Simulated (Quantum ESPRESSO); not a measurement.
A self-consistent single point of MnS (P1, 4 atoms in the cell) with Quantum ESPRESSO.

Computed with PBE, SSSP 1.1.2 efficiency (PBE) pseudopotentials (plane waves; Quantum ESPRESSO 7.5).

The change in words: atoms moved at random. Reference geometry:
```
CELL_PARAMETERS angstrom
      5.22000     2.61000     2.61000
      2.61000     5.22000     2.61000
      2.61000     2.61000     5.22000
ATOMIC_POSITIONS crystal
  Mn 0.00000 0.00000 0.00000
  Mn 0.50000 0.50000 0.50000
  S  0.25000 0.25000 0.25000
  S  0.75000 0.75000 0.75000
```
Moments meant for the start (each program seeds them in its own way; μB, in the order of the atoms Mn Mn S S): 5.0 -5.0 0.0 0.0.

Reference input (self-consistent single point, DFT, PBE, plane waves, SSSP 1.1.2 efficiency (PBE) pseudopotentials): ecutwfc = 50 Ry; ecutrho = 400 Ry; occupations = smearing; smearing = fd; degauss = 0.00147 Ry; nspin = 2; potentials = {Mn1: mn_pbe_v1.5.uspp.F.UPF, Mn2: mn_pbe_v1.5.uspp.F.UPF, S: s_pbe_v1.4.uspp.F.UPF}; K_POINTS = automatic 4 4 4 0 0 0; conv_thr = 1e-10 Ry; mixing_beta = 0.4. This run's input differs from it in these lines:

```diff
@@ -31,6 +31,6 @@
 ATOMIC_POSITIONS {crystal}
-Mn1   0.0000000000    0.0000000000    0.0000000000
-Mn2   0.5000000000    0.5000000000    0.5000000000
-S     0.2500000000    0.2500000000    0.2500000000
-S     0.7500000000    0.7500000000    0.7500000000
+Mn1  -0.0061000000   -0.0086350000    0.0130370000
+Mn2   0.4796320000    0.5139900000    0.5003000000
+S     0.2552930000    0.2513980000    0.2486380000
+S     0.7711750000    0.7432480000    0.7380250000
 K_POINTS {automatic}
```

Output, abridged:

```
     Self-consistent Calculation

     iteration #  1     ecut=    50.00 Ry     beta= 0.40

---- Real-time Memory Report at c_bands before calling an iterative solver
           289 MiB given to the printing process from OS
           177 MiB allocation reported by mallinfo(arena+hblkhd)
------------------

     total energy              =    -470.43432935 Ry
     estimated scf accuracy    <       1.04291135 Ry

     total magnetization       =    -0.00 Bohr mag/cell
     absolute magnetization    =     9.11 Bohr mag/cell

     iteration #  2     ecut=    50.00 Ry     beta= 0.40

   [... lines left out ...]

     iteration # 16     ecut=    50.00 Ry     beta= 0.40

---- Real-time Memory Report at c_bands before calling an iterative solver
           415 MiB given to the printing process from OS
           226 MiB allocation reported by mallinfo(arena+hblkhd)
------------------

     negative rho (up, down):  6.677E-05 1.742E-04

     Magnetic moment per site  (integrated on atomic sphere of radius R)
     atom   1 (R=0.165)  charge= 13.1254  magn=  4.1494
     atom   2 (R=0.160)  charge= 13.0018  magn= -4.1104
     atom   3 (R=0.160)  charge=  4.3296  magn=  0.0076
     atom   4 (R=0.160)  charge=  4.3406  magn= -0.0071
     End of self-consistent calculation

     the Fermi energy is    10.2223 ev

!    total energy              =    -470.77240715 Ry
     estimated scf accuracy    <          4.2E-11 Ry
     smearing contrib. (-TS)   =      -0.00000000 Ry
     internal energy E=F+TS    =    -470.77240715 Ry

     total magnetization       =     0.00 Bohr mag/cell
     absolute magnetization    =     8.95 Bohr mag/cell

     convergence has been achieved in  16 iterations

     negative rho (up, down):  6.677E-05 1.742E-04

     Forces acting on atoms (cartesian axes, Ry/au):

     atom    1 type  1   force =     0.00028543    0.00194337   -0.00106842
     atom    2 type  2   force =     0.00815585    0.00266824    0.00401474
     atom    3 type  3   force =    -0.00276899   -0.00468241   -0.00403719
   [... lines left out ...]
     Total force =     0.013192     Total SCF correction =     0.000009
   [... lines left out ...]

     negative rho (up, down):  6.677E-05 1.742E-04
          total   stress  (Ry/bohr**3)                   (kbar)     P=      -32.02
  -0.00018058  -0.00002270  -0.00002367          -26.56       -3.34       -3.48
  -0.00002270  -0.00023553  -0.00002169           -3.34      -34.65       -3.19
  -0.00002367  -0.00002169  -0.00023697           -3.48       -3.19      -34.86

   JOB DONE.
```

The run converged in 16 iterations. Against the reference run the free energy goes up by 3.5 meV/atom, the pressure goes from -3.42 to -3.20 GPa, the largest force goes from 0.000 to 0.244 eV/Å and the gap on the mesh goes from 0.916 to 0.878 eV.

The starting cell has typed, rounded lattice constants, without a prior relaxation at this level. For this run, on top of that: atoms moved at random. The magnetic order is the one reached from the typed start; others were not searched systematically. With a pressure of about -3 GPa the cell is away from its equilibrium volume at this level.

Cost on one core of a shared machine: roughly 7 min.
